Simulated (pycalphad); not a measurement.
Effect of Zn content in Sn-Zn

CALPHAD calculation (pycalphad, COST 507 light-alloy database (1999)), 1 atm. The database dates from 1999; later assessments differ in places, in temperatures and in the compounds included. Amounts are mole fractions of atoms.

| alloy | liquidus (K) | first solid | solidus (K) | phases at 490 K |
|---|---|---|---|---|
| Sn-13.15Zn (at.%) | (withheld) | (withheld) | 472 | (withheld) |
| Sn-39.45Zn (at.%) | 580 | hcp (Zn) | 472 | liquid 0.73, hcp (Zn) 0.27 |
| Sn-52.6Zn (at.%) | 613 | hcp (Zn) | 472 | liquid 0.57, hcp (Zn) 0.43 |
| Sn-78.9Zn (at.%) | 645 | hcp (Zn) | 472 | hcp (Zn) 0.75, liquid 0.25 |

Q: Fill in the missing entries.

A: 
- Sn-13.15Zn (at.%), liquidus (K): 472
- Sn-13.15Zn (at.%), first solid: bct (Sn)
- Sn-13.15Zn (at.%), phases at 490 K: liquid 1.00
